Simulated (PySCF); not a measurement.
Gas-phase reaction: GeH2 + 3 GeO2 ⇌ 2 Ge2O2 + H2O2

Energies from PySCF (xtb for GFN2), thermal terms from the rigid-rotor harmonic-oscillator model, ideal gas at 1 bar. S°(298 K) at PBE0/def2-TZVP differs from the NASA 1993 table for H2O2 (-8 J/mol/K); whether the harmonic model or the table's entry is off was not settled. † marks an energy on the PBE0/def2-TZVP geometry and frequencies; other levels use their own. MP2 and CCSD(T) freeze the core. All species are closed-shell singlets. B3LYP is the form with VWN-RPA correlation. Ge: all electrons, no relativistic terms. No R ln 2 is added for the mirror-image form of H2O2. GeH2, GeO2, Ge2O2: computed as isolated molecules; such fragments, hydroxides, amides, oligomers or adducts are transient or little studied in the gas. MP2 isn't extrapolated to the basis-set limit; its ΔH°(298 K) is -576.0 kJ in def2-SVP and -589.5 kJ in def2-TZVPP. CCSD(T) isn't extrapolated to the basis-set limit; its ΔH°(298 K) is -650.3 kJ in def2-SVP and -662.6 kJ in def2-TZVPP. The harmonic model lacks anharmonicity and excited electronic states, which grow with temperature; levels with a mode under 35 cm⁻¹ are left out. Internal rotation in H2O2 is treated as a harmonic vibration of one conformer, which makes the entropy rough. Warning, large T1 diagnostic: GeO2 (CCSD(T)/def2-TZVPP†). Warning, point group unlike the PBE0 one: H2O2 (GFN2-xTB).

```
level                ΔE electronic, kJ  ΔH°(298 K), kJ  ΔS°(298 K), J/K  ΔG°(1000 K), kJ
-------------------  -----------------  --------------  ---------------  ---------------
B3LYP/def2-TZVP†                  -703            -675             -132             -542
CCSD(T)/def2-TZVPP†               -691            -663             -132             -529
GFN2-xTB                          -589            -565             -120             -446
HF/def2-TZVP†                     -870            -842             -132             -708
MP2/def2-TZVPP†                   -618            -590             -132             -456
PBE/def2-TZVP†                    -637            -609             -132             -476
PBE0/def2-SVP†                    -778            -750             -132             -617
r2SCAN/def2-TZVP†                 -681            -653             -132             -519
ωB97M-V/def2-TZVP†                -791            -763             -132             -630
ωB97X-V/def2-TZVP†                -760            -732             -132             -599
```
ΔH° is lowest at HF/def2-TZVP† and highest at GFN2-xTB. No reference value is set beside these.
